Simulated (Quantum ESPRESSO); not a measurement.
## Worked example: self-consistent single point of the (110) slab of Mo (cut from a parent of space group no. 229; 3 atoms in the cell) in Quantum ESPRESSO

Level of theory: LDA (PZ), GBRV 1.5 ultrasoft (LDA) pseudopotentials (plane waves; Quantum ESPRESSO 7.5).

Input as run:

```fortran
&control
  calculation = 'scf'
  prefix = 'mo'
  outdir = './out'
  pseudo_dir = './'
  verbosity = 'high'
  tprnfor = .true.
  tstress = .true.
/
&system
  ibrav = 0
  nat = 3
  ntyp = 1
  ecutwfc = 40
  ecutrho = 320
  occupations = 'smearing'
  smearing = 'fermi-dirac'
  degauss = 0.0073499
/
&electrons
  conv_thr = 1.0d-10
  mixing_beta = 0.3
/
ATOMIC_SPECIES
Mo    95.9500  mo_lda_v1.uspp.F.UPF
CELL_PARAMETERS angstrom
   2.714339861     0.000000030     0.000000000
  -3.619119936     2.559104090     0.000000000
   0.000000000     0.000000000    18.432504000
ATOMIC_POSITIONS crystal
Mo    0.000000000    0.000000000    0.379764000
Mo    1.000000000    0.500000000    0.500000000
Mo    0.000000000    0.000000000    0.620236000
K_POINTS automatic
9 9 1  0 0 0
```

Output (repeated stretches shortened):

```
     Message from routine setup:
     using ibrav=0 with symmetry is DISCOURAGED, use correct ibrav instead
     G-vector sticks info
     --------------------
     sticks:   dense  smooth     PW     G-vecs:    dense   smooth      PW
     Sum         627     315    121                83581    29539    6891

     bravais-lattice index     =            0
     lattice parameter (alat)  =       5.1294  a.u.
     unit-cell volume          =     864.0386 (a.u.)^3
     number of atoms/cell      =            3
     number of atomic types    =            1
     number of electrons       =        42.00
     number of Kohn-Sham states=           25
     kinetic-energy cutoff     =      40.0000  Ry
     charge density cutoff     =     320.0000  Ry
     scf convergence threshold =      1.0E-10
     mixing beta               =       0.3000
     number of iterations used =            8  plain     mixing
     Exchange-correlation= SLA  PZ   NOGX NOGC
                           (   1   1   0   0   0   0   0)

     crystal axes: (cart. coord. in units of alat)
               a(1) = (   1.000000   0.000000   0.000000 )
               a(2) = (  -1.333333   0.942809   0.000000 )
               a(3) = (   0.000000   0.000000   6.790787 )

     reciprocal axes: (cart. coord. in units 2 pi/alat)
               b(1) = (  1.000000  1.414214 -0.000000 )
               b(2) = ( -0.000000  1.060660  0.000000 )
               b(3) = (  0.000000 -0.000000  0.147258 )

     ./mo_lda_v1.uspp.F.UPF
     Pseudo is Ultrasoft + core correction, Zval = 14.0
     Using radial grid of  889 points,  6 beta functions with:
     Q(r) pseudized with  6 coefficients,  rinner =    1.000   1.000   1.000
                                                       1.000   1.000

     atomic species   valence    mass     pseudopotential
     Mo               14.00    95.95000     Mo( 1.00)

      4 Sym. Ops., with inversion, found

   Cartesian axes

     site n.     atom                  positions (alat units)
         1        Mo     tau(   1) = (   0.0000000   0.0000000   2.5788965  )
         2        Mo     tau(   2) = (   0.3333333   0.4714045   3.3953935  )
         3        Mo     tau(   3) = (   0.0000000   0.0000000   4.2118906  )

   Crystallographic axes

     site n.     atom                  positions (cryst. coord.)
         1        Mo     tau(   1) = (  0.0000000  0.0000000  0.3797640  )
         2        Mo     tau(   2) = (  1.0000000  0.5000000  0.5000000  )
         3        Mo     tau(   3) = (  0.0000000  0.0000000  0.6202360  )

     number of k points=    41  Fermi-Dirac smearing, width (Ry)=  0.0073
                       cart. coord. in units 2pi/alat
        k(    1) = (   0.0000000   0.0000000   0.0000000), wk =   0.0246914
        k(    2) = (  -0.0000000   0.1178511   0.0000000), wk =   0.0493827
        k(    3) = (  -0.0000000   0.2357023   0.0000000), wk =   0.0493827
   [... 38 lines left out ...]

     Dense  grid:    83581 G-vectors     FFT dimensions: (  30,  48, 200)

     Smooth grid:    29539 G-vectors     FFT dimensions: (  24,  36, 144)

     Initial potential from superposition of free atoms

     starting charge      41.9974, renormalised to      42.0000

     negative rho (up, down):  1.088E-03 0.000E+00

     Self-consistent Calculation

     iteration #  1     ecut=    40.00 Ry     beta= 0.30
     Davidson diagonalization with overlap

---- Real-time Memory Report at c_bands before calling an iterative solver
           308 MiB given to the printing process from OS
           113 MiB allocation reported by mallinfo(arena+hblkhd)
------------------
     ethr =  1.00E-02,  avg # of iterations =  2.0

     negative rho (up, down):  1.125E-03 0.000E+00

     total energy              =    -417.97088983 Ry
     estimated scf accuracy    <       0.95441773 Ry

     iteration #  2     ecut=    40.00 Ry     beta= 0.30
     Davidson diagonalization with overlap

---- Real-time Memory Report at c_bands before calling an iterative solver
           376 MiB given to the printing process from OS
           136 MiB allocation reported by mallinfo(arena+hblkhd)
------------------
     ethr =  2.27E-03,  avg # of iterations =  5.2

     negative rho (up, down):  1.128E-03 0.000E+00

     total energy              =    -417.69532906 Ry
     estimated scf accuracy    <       8.55752778 Ry

     iteration #  3     ecut=    40.00 Ry     beta= 0.30
     Davidson diagonalization with overlap

---- Real-time Memory Report at c_bands before calling an iterative solver
           377 MiB given to the printing process from OS
           137 MiB allocation reported by mallinfo(arena+hblkhd)
------------------
     ethr =  2.27E-03,  avg # of iterations =  5.1

     negative rho (up, down):  1.142E-03 0.000E+00

     total energy              =    -418.27208588 Ry
     estimated scf accuracy    <       0.06087453 Ry

   [... 13 blocks of this kind left out ...]

     iteration # 17     ecut=    40.00 Ry     beta= 0.30
     Davidson diagonalization with overlap

---- Real-time Memory Report at c_bands before calling an iterative solver
           390 MiB given to the printing process from OS
           143 MiB allocation reported by mallinfo(arena+hblkhd)
------------------
     ethr =  7.89E-12,  avg # of iterations =  1.2

     negative rho (up, down):  1.190E-03 0.000E+00

     total energy              =    -418.27763697 Ry
     estimated scf accuracy    <          6.0E-10 Ry

     iteration # 18     ecut=    40.00 Ry     beta= 0.30
     Davidson diagonalization with overlap

---- Real-time Memory Report at c_bands before calling an iterative solver
           390 MiB given to the printing process from OS
           143 MiB allocation reported by mallinfo(arena+hblkhd)
------------------
     ethr =  1.43E-12,  avg # of iterations =  3.2

     negative rho (up, down):  1.190E-03 0.000E+00

     End of self-consistent calculation

          k = 0.0000 0.0000 0.0000 (  3655 PWs)   bands (ev):

   -56.4739 -56.1893 -56.1535 -30.9912 -30.3944 -30.1663 -29.9349 -29.8835
   -29.7635 -29.6932 -29.5766 -29.5765  -1.8162  -0.3416  -0.2397   1.5260
     2.4681   3.0691   3.1915   3.2883   4.1142   4.3788   5.7800   5.9235
     6.1702

     occupation numbers
     1.0000   1.0000   1.0000   1.0000   1.0000   1.0000   1.0000   1.0000
     1.0000   1.0000   1.0000   1.0000   1.0000   1.0000   1.0000   1.0000
     1.0000   1.0000   1.0000   1.0000   0.9954   0.9387   0.0000   0.0000
     0.0000

          k =-0.0000 0.1179 0.0000 (  3666 PWs)   bands (ev):

   -56.4539 -56.1731 -56.1409 -30.9551 -30.4513 -30.1671 -29.9962 -29.9473
   -29.7907 -29.7822 -29.6294 -29.6234  -1.4289   0.0359   0.1412   1.6240
     2.5437   2.8536   3.0216   3.4663   4.0114   4.3759   5.0012   5.8191
     5.9096

     occupation numbers
     1.0000   1.0000   1.0000   1.0000   1.0000   1.0000   1.0000   1.0000
     1.0000   1.0000   1.0000   1.0000   1.0000   1.0000   1.0000   1.0000
     1.0000   1.0000   1.0000   1.0000   0.9983   0.9403   0.0294   0.0000
     0.0000

   [... 39 blocks of this kind left out ...]

     the Fermi energy is     4.6516 ev

!    total energy              =    -418.27763697 Ry
     estimated scf accuracy    <          7.1E-11 Ry
     smearing contrib. (-TS)   =      -0.00884600 Ry
     internal energy E=F+TS    =    -418.26879097 Ry

     The total energy is F=E-TS. E is the sum of the following terms:
     one-electron contribution =   -2255.76394490 Ry
     hartree contribution      =    1128.51446070 Ry
     xc contribution           =     -57.37604574 Ry
     ewald contribution        =     766.35673897 Ry

     convergence has been achieved in  18 iterations

     negative rho (up, down):  1.190E-03 0.000E+00

     Forces acting on atoms (cartesian axes, Ry/au):

     atom    1 type  1   force =     0.00000000    0.00000000    0.03539811
     atom    2 type  1   force =     0.00000000    0.00000000    0.00000000
     atom    3 type  1   force =     0.00000000    0.00000000   -0.03539811

     Total force =     0.050060     Total SCF correction =     0.000066

     negative rho (up, down):  1.190E-03 0.000E+00
          total   stress  (Ry/bohr**3)                   (kbar)     P=      -69.77
  -0.00054939   0.00003439   0.00000000          -80.82        5.06        0.00
   0.00003439  -0.00052508   0.00000000            5.06      -77.24        0.00
   0.00000000   0.00000000  -0.00034843            0.00        0.00      -51.26

   JOB DONE.
```

The run converged in 18 iterations.

The starting cell has typed, rounded lattice constants, without a prior relaxation at this level. The slab is cut from that crystal, and its faces are unrelaxed. Its lattice was rescaled by up to half a per cent. Spin polarisation is off.

Cost on one core of a shared machine: roughly 3 min.
